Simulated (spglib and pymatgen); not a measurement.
Space group Pnma (No. 62); a = 6.0821 Å, b = 6.9531 Å, c = 9.1865 Å, α = 90.00°, β = 90.00°, γ = 90.00°

```json
[
 {"atom": "Cu", "site": "4a", "symmetry": "-1", "x": "0.0000", "y": "0.0000", "z": "0.0000"},
 {"atom": "Cu", "site": "4c", "symmetry": ".m.", "x": "0.1847", "y": "0.2500", "z": "0.2570"},
 {"atom": "H", "site": "4c", "symmetry": ".m.", "x": "0.2069", "y": "0.7500", "z": "0.4535"},
 {"atom": "H", "site": "8d", "symmetry": "1", "x": "0.0801", "y": "0.0476", "z": "0.7276"},
 {"atom": "Cl", "site": "4c", "symmetry": ".m.", "x": "0.1305", "y": "0.2500", "z": "0.5685"},
 {"atom": "O", "site": "4c", "symmetry": ".m.", "x": "0.1454", "y": "0.2500", "z": "0.9993"},
 {"atom": "O", "site": "8d", "symmetry": "1", "x": "0.4335", "y": "0.0658", "z": "0.2937"}
]
```

Primitive lattice vectors (Å):
```
6.0821  0.0000  0.0000
0.0000  6.9531  0.0000
0.0000  0.0000  9.1865
```

**Question.** Compute the reciprocal basis b1, b2, b3 (a_i·b_j = 2π δ_ij).

**Answer.** rows in 1/Å:
```
1.0331  0.0000  0.0000
0.0000  0.9037  0.0000
0.0000  0.0000  0.6840
```

Zone volume 0.6385 Å⁻³.

**Question.** How many irreducible k-points remain of a Γ-centred 8×8×6 mesh, with time reversal?

**Answer.** 100 of 384.

The structure is the DFT-relaxed one (GGA, GGA+U or r2SCAN) of Materials Project entry mp-510547. Analysis: spglib and pymatgen, 0.01 Å.
